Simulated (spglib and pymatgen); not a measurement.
```
Sm2Cr2C3
1.0
    5.16438    -1.73619     0.00000
    5.16438     1.73619     0.00000
   -1.47848     0.00000     5.48875
Sm Cr C
2 2 3
Direct
  0.60097   0.60097   0.81840
  0.39903   0.39903   0.18160
  0.84094   0.84094   0.60221
  0.15906   0.15906   0.39779
  0.70541   0.70541   0.28472
  0.29459   0.29459   0.71528
  0.00000   0.00000   0.50000
```

Question: Reduce this cell to its standard setting and name the space group.

Answer: Monoclinic, point group 2/m, Pearson symbol mS14; the primitive cell holds 7 atoms. Sites, in one of the equivalent choices of origin:

Space group C2/m (No. 12); a = 10.3288 Å, b = 3.4724 Å, c = 5.6844 Å, α = γ = 90.00°, β = 105.08°

| atom | site | symmetry | x | y | z |
|---|---|---|---|---|---|
| Sm | 4i | m | 0.3990 | 0.0000 | 0.1816 |
| Cr | 4i | m | 0.1591 | 0.0000 | 0.3978 |
| C | 4i | m | 0.2054 | 0.5000 | 0.2847 |
| C | 2c | 2/m | 0.5000 | 0.5000 | 0.5000 |

Structure: Materials Project mp-1078035, relaxed with DFT. By spglib and pymatgen, symprec 0.01 Å.
